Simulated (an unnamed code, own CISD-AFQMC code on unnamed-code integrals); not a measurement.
HClGe, SMILES `[Cl][GeH]` (lower singlet) (charge 0, multiplicity 1). This singlet lies 1.67 eV below the relaxed triplet at the level composite: frozen-core CCSD(T) with HF/cc-pV5Z and the correlation energy extrapolated as X^-3 from cc-pVQZ and cc-pV5Z, plus CCSDT(Q) minus CCSD(T) in cc-pVDZ // PBE0-D3(BJ)/def2-TZVP (unnamed code).

Cartesian coordinates (Å):
```xyz
3

Cl     1.5495    -0.3189     0.0000
Ge    -0.3158     0.8150     0.0000
H     -1.2337    -0.4961     0.0000
```
Charge 0, multiplicity 1.

Frozen-core energies in cc-pVDZ from the unnamed code at a geometry from PBE0-D3(BJ)/def2-TZVP; the HF reference has <S^2> = 0.00 (restricted, and unstable towards unrestricted orbitals) and the T1 diagnostic is 0.012.

| level | energy (Ha) | difference from CCSDTQ (mHa) |
|---|---|---|
| HF | -2535.43554 | 264.11 |
| MP2 | -2535.66249 | 37.17 |
| CCSD | -2535.69174 | 7.92 |
| CCSD(T) | -2535.69850 | 1.16 |
| CCSDT | -2535.69914 | 0.52 |
| CCSDT(Q) | -2535.69967 | -0.02 |
| phaseless AFQMC, CISD trial (own CISD-AFQMC code on the unnamed code integrals; ±0.35 mHa) | -2535.69964 | 0.02 |
| CCSDTQ | -2535.69966 | 0.00 |
